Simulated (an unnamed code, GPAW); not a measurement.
# 1,4-dicyanobenzene between two Pd chains: relaxation, then transmission at several levels

Wanted: T(E) of 1,4-dicyanobenzene between two Pd chains at a relaxed geometry in two programs, beside the unrelaxed structure.

Method: unnamed-code plane waves; relaxation of the junction with the lead ends held; PAW set soft_1, in the first sound run; inputs show where later runs differ, in GPAW 26.7.0 and the unnamed code.

## Step 1: The starting structure

The cell holds 30 atoms: 16 Pd, 2 N, 8 C and 4 H. Cell: a = 10.818 Å, b = 9.000 Å, c = 49.574 Å, α = 90.0°, β = 90.0°, γ = 90.0°. Regions: left lead, 8 atoms (8 Pd); channel, 14 atoms (2 N, 8 C and 4 H); right lead, 8 atoms (8 Pd). Vacuum lies along a and b. The structure is stacked along c, and the current runs across the ab planes.

## Step 2: Relaxing the atoms

Transmission follows bond lengths closely, so the atoms between the held lead ends are relaxed first, from a slightly shaken start that lets symmetry break.

input.yaml reads:

```yaml
crystal:
  lattice:
    - [10.8181116348, 0.0, 0.0]
    - [0.0, 9.0, 0.0]
    - [0.0, 0.0, 49.5738968966]
  atoms:
    - { symbol: Pd, position: [0.5, 0.5, 0.0252148828] }
    - { symbol: Pd, position: [0.5, 0.5, 0.0756446484] }
    - { symbol: Pd, position: [0.5, 0.5, 0.126074414] }
    - { symbol: Pd, position: [0.5, 0.5, 0.1765041796] }
    - { symbol: Pd, position: [0.5, 0.5, 0.2269339452] }
    - { symbol: Pd, position: [0.5, 0.5, 0.2773637108] }
    - { symbol: Pd, position: [0.5043666802, 0.5024776113, 0.3272065412] }
    - { symbol: Pd, position: [0.4994120847, 0.4990442336, 0.3796528767] }
    - { symbol: "N", position: [0.4973843317, 0.5045868309, 0.4194484739] }
    - { symbol: C, position: [0.5028337576, 0.4999922396, 0.4430173405] }
    - { symbol: C, position: [0.5013621623, 0.500366402, 0.4721036008] }
    - { symbol: H, position: [0.7005474525, 0.5041157688, 0.4761987963] }
    - { symbol: H, position: [0.3001774301, 0.4993721601, 0.4753535503] }
    - { symbol: C, position: [0.3835435796, 0.5010263672, 0.4855735151] }
    - { symbol: C, position: [0.6095781365, 0.4947399155, 0.485754842] }
    - { symbol: C, position: [0.3895540643, 0.4982402449, 0.5135586526] }
    - { symbol: C, position: [0.6103001457, 0.4994933681, 0.5134079623] }
    - { symbol: H, position: [0.2989414126, 0.4964195685, 0.5248187101] }
    - { symbol: H, position: [0.7044155069, 0.5005455748, 0.5261004549] }
    - { symbol: C, position: [0.4980779399, 0.4962122521, 0.5281186808] }
    - { symbol: C, position: [0.5002362536, 0.5012461757, 0.5574542753] }
    - { symbol: "N", position: [0.4991236736, 0.5029522868, 0.5805720519] }
    - { symbol: Pd, position: [0.5019414454, 0.5014954649, 0.6219290845] }
    - { symbol: Pd, position: [0.5006131439, 0.4975907904, 0.6725339302] }
    - { symbol: Pd, position: [0.5, 0.5, 0.7226362892] }
    - { symbol: Pd, position: [0.5, 0.5, 0.7730660548] }
    - { symbol: Pd, position: [0.5, 0.5, 0.8234958204] }
    - { symbol: Pd, position: [0.5, 0.5, 0.873925586] }
    - { symbol: Pd, position: [0.5, 0.5, 0.9243553516] }
    - { symbol: Pd, position: [0.5, 0.5, 0.9747851172] }
kpoints:
  mp_grid: { grid: [1, 1, 2] }
hamiltonian:
  xc: pbe
  pseudopotentials: { kind: paw, paw: { folder: soft_1 } }
scf:
  occupations: { method: fermi_dirac, width: 0.1 }
relax:
  f_tol: 0.03
  max_steps: 80
  constraints: [{ sites: [0, 1, 2, 3, 4, 5, 24, 25, 26, 27, 28, 29] }]
```

On the command line:

```
dft run input.yaml --threads 4 --pin off --max-ram 8192MiB --backend cpu --events-out ev --progress --plain --runs-dir out
```

Numbers of over 12 decimals in the logs are rounded to 6 here.

The log of the run:

```text
Engine: dft, aarch64-unknown-linux-gnu
Pseudopotentials: kind: paw
Pseudopotential: Pd, paw, valence charge 18, recommended cutoff 420 eV (normal), soft_1/Pd.paw
Pseudopotential: N, paw, valence charge 5, recommended cutoff 420 eV (normal), soft_1/N.paw
Pseudopotential: C, paw, valence charge 4, recommended cutoff 420 eV (normal), soft_1/C.paw
Pseudopotential: H, paw, valence charge 1, recommended cutoff 420 eV (normal), soft_1/H.paw
Functional definition: PBE
  parameter kappa = 0.804
  parameter beta = 0.066725
  exchange = pbe_x(kappa = kappa, mu = beta*pi^2/3)
  correlation = pbe_c(beta = beta)
Crystal: 30 atoms, lattice volume = 4826.664 Å³
Basis set: ecut = 420 eV, 94147 PW (Γ), exchange–correlation on 150×128×720 points (8 copies of the dense FFT grid, shifted against one another)
Bands: 201, of which v1, the nominal top of the filled ones, is band 167 counted from 1 (166 counted from 0)
Symmetry: 1 space group operations
Space group: P1 (ITA 1), of the structure as read, at distance tolerance 1.7e-4 Å
k-points: 2
Non-local potential: Pd, projectors of the file, l = 0: 2, l = 1: 2, l = 2: 2, l = 3: 1
Non-local potential: N, projectors of the file, l = 0: 2, l = 1: 2, l = 2: 1
Non-local potential: C, projectors of the file, l = 0: 2, l = 1: 2, l = 2: 1
Non-local potential: H, projectors of the file, l = 0: 2, l = 1: 1
PAW form: soft (Blöchl's): semilocal exchange-correlation on the pseudo side does not see the compensation charge
PAW one-centre angular grid: Pd, 590 points (default); XC on 64 Gauss nodes
PAW one-centre angular grid: N, 110 points (default); XC on 64 Gauss nodes
PAW one-centre angular grid: C, 110 points (default); XC on 64 Gauss nodes
PAW one-centre angular grid: H, 110 points (default); XC on 64 Gauss nodes
Initial density: superposition of atomic densities (neutral atoms: chi_scale 0, normalization atom)
Initial wavefunctions: pseudopotential atomic-orbital guess
Functional: x = pbe(κ = 0.804, μ = 0.219515), c = pbe(β = 0.066725)
SCF iter   1: F=—  HF=-114402.792280 eV  |F-HF|=—  |Δ(HF+E_count)|=         —  Δρ=5.90e-2  dr2=6.06e2  ethr=3.10e-3  ⟨swp⟩=13.0  Hψ=2181  notcnv=0
preconditioner: auto → LDOS  [metal: Δε(μ)=0.022 eV  Ē_g=4.411 eV  σ=0.100 eV  W_gap=0.06  n_scr=424 (ndim 8)  ℏωp=7.4 eV  f_vac=0.811  D(μ)=34.58/eV (n_scr^D=120)  β→1.0]
SCF iter   2: F=—  HF=-114371.758695 eV  |F-HF|=—  |Δ(HF+E_count)|=    3.10e1  Δρ=3.61e-2  dr2=5.88e1  ethr=3.10e-3  ⟨swp⟩=9.0  Hψ=1472  notcnv=0  defer=1
SCF iter   3: F=—  HF=-114386.336751 eV  |F-HF|=—  |Δ(HF+E_count)|=    1.46e1  Δρ=3.42e-2  dr2=9.92e2  ethr=3.10e-3  ⟨swp⟩=6.5  Hψ=1120  notcnv=0  defer=26  recentre
SCF iter   4: F=—  HF=-114364.150274 eV  |F-HF|=—  |Δ(HF+E_count)|=    2.22e1  Δρ=7.86e-3  dr2=5.84e0  ethr=3.10e-3  ⟨swp⟩=4.0  Hψ=978  notcnv=0  defer=16
SCF iter   5: F=—  HF=-114364.275311 eV  |F-HF|=—  |Δ(HF+E_count)|=   1.25e-1  Δρ=5.87e-3  dr2=5.58e0  ethr=1.75e-3  ⟨swp⟩=3.5  Hψ=742  notcnv=0  defer=23
SCF iter   6: F=—  HF=-114363.782580 eV  |F-HF|=—  |Δ(HF+E_count)|=   4.93e-1  Δρ=1.91e-3  dr2=4.51e-1  ethr=1.67e-3  ⟨swp⟩=3.5  Hψ=750  notcnv=0  defer=15
SCF iter   7: F=—  HF=-114363.837464 eV  |F-HF|=—  |Δ(HF+E_count)|=   5.49e-2  Δρ=9.43e-4  dr2=9.95e-2  ethr=1.35e-4  ⟨swp⟩=2.0  Hψ=697  notcnv=0  defer=23
SCF iter   8: F=—  HF=-114363.837922 eV  |F-HF|=—  |Δ(HF+E_count)|=   4.58e-4  Δρ=5.49e-4  dr2=3.58e-2  ethr=2.98e-5  ⟨swp⟩=2.0  Hψ=431  notcnv=0  defer=23
SCF iter   9: F=—  HF=-114363.837224 eV  |F-HF|=—  |Δ(HF+E_count)|=   6.98e-4  Δρ=3.10e-4  dr2=9.73e-3  ethr=1.07e-5  ⟨swp⟩=2.0  Hψ=421  notcnv=0  defer=23
SCF iter  10: F=—  HF=-114363.836965 eV  |F-HF|=—  |Δ(HF+E_count)|=   2.59e-4  Δρ=1.95e-4  dr2=3.48e-3  ethr=2.91e-6  ⟨swp⟩=2.0  Hψ=488  notcnv=0  defer=23
SCF iter  11: F=—  HF=-114363.837027 eV  |F-HF|=—  |Δ(HF+E_count)|=   6.17e-5  Δρ=1.14e-4  dr2=1.15e-3  ethr=1.04e-6  ⟨swp⟩=2.0  Hψ=420  notcnv=0  defer=23
SCF iter  12: F=—  HF=-114363.837057 eV  |F-HF|=—  |Δ(HF+E_count)|=   3.01e-5  Δρ=5.94e-5  dr2=3.24e-4  ethr=3.43e-7  ⟨swp⟩=2.0  Hψ=416  notcnv=0  defer=23
SCF iter  13: F=—  HF=-114363.837077 eV  |F-HF|=—  |Δ(HF+E_count)|=   1.98e-5  Δρ=3.05e-5  dr2=8.57e-5  ethr=9.70e-8  ⟨swp⟩=2.0  Hψ=420  notcnv=0  defer=23
SCF iter  14: F=—  HF=-114363.837086 eV  |F-HF|=—  |Δ(HF+E_count)|=   8.58e-6  Δρ=1.46e-5  dr2=2.26e-5  ethr=2.57e-8  ⟨swp⟩=2.0  Hψ=594  notcnv=0  defer=23
SCF iter  15: F=-114363.837090 eV  HF=-114363.837091 eV  |F-HF|=1.39e-6  |Δ(HF+E_count)|=   5.44e-6  Δρ=8.09e-6  dr2=6.33e-6  ethr=6.74e-9  ⟨swp⟩=4.0  Hψ=1158  notcnv=0
smearing: bands 166 to 167 share 1.986 electrons (they would hold 2.000 with every lower band full and every higher one empty; bands counted from 0; each is filled to between 0.4723 and 0.5345 of a full level; at each k-point the levels lie within 1.9e-2 eV, against a smearing width of 0.1000 eV). The entropy term TS of this state is 1.6064 eV
SCF 1 converged in 15 iterations: F = -114363.837090 eV  dr2 = 6.33e-6
  greatest PAW one-centre occupation: 1.000 electrons in one spin orbital (limit 2), on the Pd atom at site 7 (counted from 0), in its partial waves of l = 0
relax step   1: F+E_penalty+E_count = -114363.83708957 eV  Δ(F+E_penalty+E_count) = +0.000e0 eV  max|allowed force component| = 3.768e0 eV/Å  Δτ_max = 0.0000 Å  (15 SCF iters, dr2 threshold 2.25e-5 eV, accepted)
Initial density: handed on by an earlier stage of this run
Initial wavefunctions: those handed on with the density
iter 1 solved again at ethr=6.80e-5 eV; its pass at ethr=3.10e-3 eV (dr2=2.27e-1 eV) is discarded
SCF iter   1: F=—  HF=-114364.344528 eV  |F-HF|=—  |Δ(HF+E_count)|=         —  Δρ=2.42e-3  dr2=1.90e-1  ethr=6.80e-5  ⟨swp⟩=3.0  Hψ=1487  notcnv=0  defer=23
preconditioner: auto → LDOS  [metal: Δε(μ)=0.020 eV  Ē_g=5.143 eV  σ=0.100 eV  W_gap=0.05  n_scr=424 (ndim 8)  ℏωp=7.6 eV  f_vac=0.805  D(μ)=50.96/eV (n_scr^D=206)  β→1.0]
SCF iter   2: F=—  HF=-114364.368748 eV  |F-HF|=—  |Δ(HF+E_count)|=   2.42e-2  Δρ=2.07e-3  dr2=2.79e-1  ethr=5.69e-5  ⟨swp⟩=3.0  Hψ=665  notcnv=0  defer=23
SCF iter   3: F=—  HF=-114364.303840 eV  |F-HF|=—  |Δ(HF+E_count)|=   6.49e-2  Δρ=5.50e-4  dr2=2.08e-2  ethr=5.69e-5  ⟨swp⟩=3.0  Hψ=645  notcnv=0  defer=23
SCF iter   4: F=—  HF=-114364.299544 eV  |F-HF|=—  |Δ(HF+E_count)|=   4.30e-3  Δρ=1.15e-4  dr2=9.52e-4  ethr=6.24e-6  ⟨swp⟩=2.0  Hψ=518  notcnv=0  defer=23
SCF iter   5: F=—  HF=-114364.299553 eV  |F-HF|=—  |Δ(HF+E_count)|=   9.04e-6  Δρ=5.36e-5  dr2=3.03e-4  ethr=2.85e-7  ⟨swp⟩=2.0  Hψ=599  notcnv=0  defer=23
[...]
relax step   6: F+E_penalty+E_count = -114364.44346097 eV  Δ(F+E_penalty+E_count) = -2.400e-3 eV  max|allowed force component| = 9.962e-3 eV/Å  Δτ_max = 0.0568 Å  (12 SCF iters, accepted)
[...]
relax step   7: F+E_penalty+E_count = -114364.44405409 eV  Δ(F+E_penalty+E_count) = -5.931e-4 eV  max|allowed force component| = 1.925e-2 eV/Å  Δτ_max = 0.0590 Å  (10 SCF iters, accepted)
[...]
relax step   8: F+E_penalty+E_count = -114364.44450813 eV  Δ(F+E_penalty+E_count) = -4.540e-4 eV  max|allowed force component| = 2.780e-2 eV/Å  Δτ_max = 0.0776 Å  (11 SCF iters, accepted)
SCF iter   1: F=—  HF=-114364.456615 eV  |F-HF|=—  |Δ(HF+E_count)|=         —  Δρ=1.04e-3  dr2=5.47e-2  ethr=1.57e-4  ⟨swp⟩=3.5  Hψ=801  notcnv=0  defer=23
preconditioner: auto → LDOS  [metal: Δε(μ)=0.018 eV  Ē_g=5.105 eV  σ=0.100 eV  W_gap=0.05  n_scr=424 (ndim 8)  ℏωp=7.6 eV  f_vac=0.805  D(μ)=52.23/eV (n_scr^D=218)  β→1.0]
SCF iter   2: F=—  HF=-114364.452184 eV  |F-HF|=—  |Δ(HF+E_count)|=   4.43e-3  Δρ=6.03e-4  dr2=2.73e-2  ethr=1.64e-5  ⟨swp⟩=3.0  Hψ=788  notcnv=0  defer=23
SCF iter   3: F=—  HF=-114364.445079 eV  |F-HF|=—  |Δ(HF+E_count)|=   7.10e-3  Δρ=8.79e-5  dr2=9.59e-4  ethr=8.16e-6  ⟨swp⟩=2.0  Hψ=667  notcnv=0  defer=23
SCF iter   4: F=—  HF=-114364.445077 eV  |F-HF|=—  |Δ(HF+E_count)|=   2.06e-6  Δρ=3.70e-5  dr2=1.82e-4  ethr=2.87e-7  ⟨swp⟩=2.0  Hψ=677  notcnv=0  defer=23
SCF iter   5: F=—  HF=-114364.445104 eV  |F-HF|=—  |Δ(HF+E_count)|=   2.73e-5  Δρ=3.67e-5  dr2=7.39e-5  ethr=5.45e-8  ⟨swp⟩=2.0  Hψ=603  notcnv=0  defer=23
SCF iter   6: F=—  HF=-114364.444843 eV  |F-HF|=—  |Δ(HF+E_count)|=   2.61e-4  Δρ=1.01e-5  dr2=1.25e-5  ethr=2.21e-8  ⟨swp⟩=2.0  Hψ=433  notcnv=0  defer=23
SCF iter   7: F=—  HF=-114364.444845 eV  |F-HF|=—  |Δ(HF+E_count)|=   2.49e-6  Δρ=7.32e-6  dr2=5.81e-6  ethr=3.74e-9  ⟨swp⟩=2.0  Hψ=433  notcnv=0  defer=23
SCF iter   8: F=—  HF=-114364.444847 eV  |F-HF|=—  |Δ(HF+E_count)|=   1.85e-6  Δρ=4.43e-6  dr2=1.91e-6  ethr=1.74e-9  ⟨swp⟩=2.0  Hψ=573  notcnv=0  defer=23
SCF iter   9: F=—  HF=-114364.444847 eV  |F-HF|=—  |Δ(HF+E_count)|=   1.73e-7  Δρ=1.98e-6  dr2=4.65e-7  ethr=5.72e-10  ⟨swp⟩=2.5  Hψ=603  notcnv=0  defer=23
SCF iter  10: F=—  HF=-114364.444847 eV  |F-HF|=—  |Δ(HF+E_count)|=   2.63e-7  Δρ=1.24e-6  dr2=1.40e-7  ethr=1.39e-10  ⟨swp⟩=2.0  Hψ=587  notcnv=0  defer=23
SCF iter  11: F=-114364.444847 eV  HF=-114364.444847 eV  |F-HF|=2.40e-8  |Δ(HF+E_count)|=   2.35e-8  Δρ=7.05e-7  dr2=3.95e-8  ethr=2.99e-11  ⟨swp⟩=4.0  Hψ=1093  notcnv=0
smearing: bands 166 to 167 share 2.021 electrons (they would hold 2.000 with every lower band full and every higher one empty; bands counted from 0; each is filled to between 0.4930 and 0.5386 of a full level; at each k-point the levels lie within 1.8e-2 eV, against a smearing width of 0.1000 eV). The entropy term TS of this state is 1.6460 eV
SCF 9 converged in 11 iterations: F = -114364.444847 eV  dr2 = 3.95e-8
relax step   9: F+E_penalty+E_count = -114364.44484735 eV  Δ(F+E_penalty+E_count) = -3.392e-4 eV  max|allowed force component| = 1.990e-2 eV/Å  Δτ_max = 0.0812 Å  (11 SCF iters, accepted)
SCF converged after 11 iterations
Free energy (F): -114364.444847 eV
Harris-Foulkes:  -114364.444847 eV  (|F-HF|=2.40e-8)
Internal energy: -114362.798846 eV  (E = F + TS)
E sigma→0 (E₀):  -114363.621847 eV
Entropy (-TS):   -1.646001 eV (-54.867 meV/atom)
Fermi energy:    -3.568255 eV
--- Per-component energies (eV) ---
  E_band       = -9161.485139
  E_kinetic    = 8206.602705
  E_local      = -117331.632532  (includes V_loc(G=0)·N_el)
  E_nonlocal   = 6239.437777
  E_hartree    = 52053.226609
  E_xc         = -2687.806791
  E_vxc        = -3377.461811  (∫ρ·V_xc dr)
  E_paw        = -62076.102954  (= ΣΔE_a)
  E_vpaw       = -7004.881087  (= ΣTr[D̂ρ^β])
  E_aug_tail   = 0.001368  (compensation charges beyond the density's cutoff)
  E_ewald      = 1233.474972
  E_smearing   = -1.646001  (= −TS)
  E_closure    = -0.000000  (closes the sum)
  Σ components = -114364.444847   (vs F -114364.444847, Δ=0.00e0)
--- Forces (eV/Å), atoms counted from 1 ---
  atom   1  Pd    -0.00034580    -0.00003593    -0.00359071
  atom   2  Pd    -0.00088753    -0.00005672    -0.00711859
  atom   3  Pd    -0.00177880    -0.00009371     0.02630876
  atom   4  Pd    -0.00123734    -0.00010028    -0.01108188
  atom   5  Pd     0.01091924     0.00082753     0.02137086
  atom   6  Pd    -0.00467302     0.00003224     0.09921345
  atom   7  Pd    -0.00501396    -0.00073558     0.00083504
  atom   8  Pd     0.00276323    -0.00078250    -0.00409561
  atom   9  N     -0.01405093     0.00943396     0.00124844
  atom  10  C      0.01990409    -0.01717809    -0.00265969
  atom  11  C     -0.01113000     0.01919842    -0.00187416
  atom  12  H      0.00054522    -0.00137789     0.00171344
  atom  13  H     -0.00321040     0.00093327     0.00070370
  atom  14  C      0.00552715    -0.00918602    -0.00221698
  atom  15  C      0.00466498    -0.00301387    -0.00023715
  atom  16  C     -0.00765368    -0.00429386     0.00283230
  atom  17  C      0.00545073    -0.00105286     0.00623968
  atom  18  H      0.00023751     0.00236198    -0.00419666
  atom  19  H     -0.00383583     0.00077332    -0.00591182
  atom  20  C      0.00436273     0.00220789    -0.00178657
  atom  21  C     -0.00005367     0.00552164    -0.00366487
  atom  22  N     -0.00254854    -0.00275840     0.01193383
  atom  23  Pd    -0.00437336    -0.00257092     0.00656596
  atom  24  Pd     0.00908745     0.00319702    -0.00338683
  atom  25  Pd     0.00427437     0.00007008    -0.10053012
  atom  26  Pd    -0.01117790    -0.00213537    -0.02294730
  atom  27  Pd     0.00131545     0.00037908     0.01238636
  atom  28  Pd     0.00165816     0.00024151    -0.02670011
  atom  29  Pd     0.00088826     0.00011622     0.00706439
  atom  30  Pd     0.00035783     0.00008424     0.00360769
  max |Σ_I F_I| component: 2.48e-5 eV/Å
--- Relaxed structure (9 steps of the walk, 9 accepted, 0 SCFs on fresh bases) ---
  F+E_penalty+E_count = -114364.44484735 eV   max|allowed force component| = 1.990e-2 eV/Å
  atoms:
    - { symbol: Pd, position: [0.5, 0.5, 0.025215] }
    - { symbol: Pd, position: [0.5, 0.5, 0.0756446484] }
    - { symbol: Pd, position: [0.5, 0.5, 0.126074] }
    - { symbol: Pd, position: [0.5, 0.5, 0.1765041796] }
    - { symbol: Pd, position: [0.5, 0.5, 0.2269339452] }
    - { symbol: Pd, position: [0.5, 0.5, 0.2773637108] }
    - { symbol: Pd, position: [0.546218, 0.503395, 0.327491] }
    - { symbol: Pd, position: [0.488761, 0.499487, 0.378272] }
    - { symbol: N, position: [0.495462, 0.499823, 0.418840] }
    - { symbol: C, position: [0.496805, 0.500392, 0.442546] }
    - { symbol: C, position: [0.498441, 0.500286, 0.471328] }
    - { symbol: H, position: [0.698331, 0.504572, 0.474679] }
    - { symbol: H, position: [0.298938, 0.496395, 0.475656] }
    - { symbol: C, position: [0.386962, 0.498160, 0.486311] }
    - { symbol: C, position: [0.611403, 0.502678, 0.485757] }
    - { symbol: C, position: [0.388391, 0.498088, 0.514323] }
    - { symbol: C, position: [0.612818, 0.502624, 0.513768] }
    - { symbol: H, position: [0.301472, 0.496240, 0.525408] }
    - { symbol: H, position: [0.700852, 0.504408, 0.524431] }
    - { symbol: C, position: [0.501348, 0.500280, 0.528751] }
    - { symbol: C, position: [0.503079, 0.500422, 0.557531] }
    - { symbol: N, position: [0.505255, 0.501030, 0.581231] }
    - { symbol: Pd, position: [0.511822, 0.502396, 0.621798] }
    - { symbol: Pd, position: [0.453681, 0.490698, 0.672529] }
    - { symbol: Pd, position: [0.5, 0.5, 0.722636] }
    - { symbol: Pd, position: [0.5, 0.5, 0.7730660548] }
    - { symbol: Pd, position: [0.5, 0.5, 0.823496] }
    - { symbol: Pd, position: [0.5, 0.5, 0.873926] }
    - { symbol: Pd, position: [0.5, 0.5, 0.9243553516] }
    - { symbol: Pd, position: [0.5, 0.5, 0.9747851172] }
```

Run time: 7.7 min. Hardware: 4 threads of Arm Neoverse V1, shared host; peak memory 5.4 GiB; 30 min of CPU time.

The steps of the relaxation:

| step | energy less that of the first step (eV) | largest force component (eV/Å) |
| --- | --- | --- |
| 1 | 0.0000 | 3.7678 |
| 2 | -0.4625 | 1.3312 |
| 3 | -0.5667 | 0.1435 |
| 4 | -0.5930 | 0.1561 |
| 5 | -0.6040 | 0.0525 |
| 6 | -0.6064 | 0.0100 |
| 7 | -0.6070 | 0.0192 |
| 8 | -0.6074 | 0.0278 |
| 9 | -0.6078 | 0.0199 |

The atoms that moved most (Å):

| atom | dx | dy | dz | length |
| --- | --- | --- | --- | --- |
| Pd24 | -0.508 | -0.062 | 0.000 | 0.511 |
| Pd7 | 0.453 | 0.008 | 0.014 | 0.453 |
| Pd8 | -0.115 | 0.004 | -0.068 | 0.134 |
| Pd23 | 0.107 | 0.008 | -0.006 | 0.107 |
| H19 | -0.039 | 0.035 | -0.083 | 0.098 |
| H12 | -0.024 | 0.004 | -0.075 | 0.079 |
| N22 | 0.066 | -0.017 | 0.033 | 0.076 |
| C15 | 0.020 | 0.071 | 0.000 | 0.074 |

Final coordinates:

```cif
data_structure
_symmetry_space_group_name_H-M 'P 1'
_symmetry_Int_Tables_number 1
_cell_length_a 10.8181
_cell_length_b 9.0000
_cell_length_c 49.5739
_cell_angle_alpha 90.000
_cell_angle_beta 90.000
_cell_angle_gamma 90.000
_cell_volume 4826.66
loop_
_atom_site_label
_atom_site_type_symbol
_atom_site_fract_x
_atom_site_fract_y
_atom_site_fract_z
_atom_site_occupancy
Pd1 Pd 0.50000 0.50000 0.02521 1
Pd2 Pd 0.50000 0.50000 0.07564 1
Pd3 Pd 0.50000 0.50000 0.12607 1
Pd4 Pd 0.50000 0.50000 0.17650 1
Pd5 Pd 0.50000 0.50000 0.22693 1
Pd6 Pd 0.50000 0.50000 0.27736 1
Pd7 Pd 0.54622 0.50339 0.32749 1
Pd8 Pd 0.48876 0.49949 0.37827 1
N9 N 0.49546 0.49982 0.41884 1
C10 C 0.49681 0.50039 0.44255 1
C11 C 0.49844 0.50029 0.47133 1
H12 H 0.69833 0.50457 0.47468 1
H13 H 0.29894 0.49639 0.47566 1
C14 C 0.38696 0.49816 0.48631 1
C15 C 0.61140 0.50268 0.48576 1
C16 C 0.38839 0.49809 0.51432 1
C17 C 0.61282 0.50262 0.51377 1
H18 H 0.30147 0.49624 0.52541 1
H19 H 0.70085 0.50441 0.52443 1
C20 C 0.50135 0.50028 0.52875 1
C21 C 0.50308 0.50042 0.55753 1
N22 N 0.50526 0.50103 0.58123 1
Pd23 Pd 0.51182 0.50240 0.62180 1
Pd24 Pd 0.45368 0.49070 0.67253 1
Pd25 Pd 0.50000 0.50000 0.72264 1
Pd26 Pd 0.50000 0.50000 0.77307 1
Pd27 Pd 0.50000 0.50000 0.82350 1
Pd28 Pd 0.50000 0.50000 0.87393 1
Pd29 Pd 0.50000 0.50000 0.92436 1
Pd30 Pd 0.50000 0.50000 0.97479 1
```

Numbers from this step:

| Property | Result |
| --- | --- |
| free energy | -114364.4448 eV |
| smearing term TS | 1.646 eV |
| symmetry operations | 1 |

The relaxation lowered the energy of the cell by 0.608 eV.

[end of part 1 of 3]

[Logs are printed without paths, hosts, clocks, repeated set-up lines and the standing remarks that a program may print on its own settings, such as how far it seeks lower states.]

[Hosts, paths, dates, database ids (printed as entryN), source tags and the programs' standing remarks are cut or masked in the printed files.]
